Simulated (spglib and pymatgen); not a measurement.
```
Er3Ga8Ag3
1.0
   -2.19096     4.77180     6.40497
    2.19096    -4.77180     6.40497
    2.19096     4.77180    -6.40497
Er Ga Ag
3 8 3
Direct
  0.50000   0.50000   0.00000
  0.20466   0.20466   0.00000
  0.79534   0.79534   0.00000
  0.07744   0.35819   0.71925
  0.92256   0.64181   0.28075
  0.63894   0.35819   0.28075
  0.36106   0.64181   0.71925
  0.78831   0.15734   0.63097
  0.21169   0.84266   0.36903
  0.52637   0.15734   0.36903
  0.47363   0.84266   0.63097
  0.00000   0.50000   0.50000
  0.81274   0.00000   0.81274
  0.18726   0.00000   0.18726
```

Q: Compute the reciprocal basis b1, b2, b3 (a_i·b_j = 2π δ_ij).

A: rows in 1/Å:
```
0.0000  0.6584  0.4905
1.4339  0.0000  0.4905
1.4339  0.6584  0.0000
```

Zone volume 0.9261 Å⁻³.

Q: How many irreducible k-points remain of a Γ-centred 8×8×8 mesh, with time reversal?

A: 95 of 512.

The structure is the DFT-relaxed one (GGA, GGA+U or r2SCAN) of Materials Project entry mp-1104172. Analysis: spglib and pymatgen, 0.01 Å.
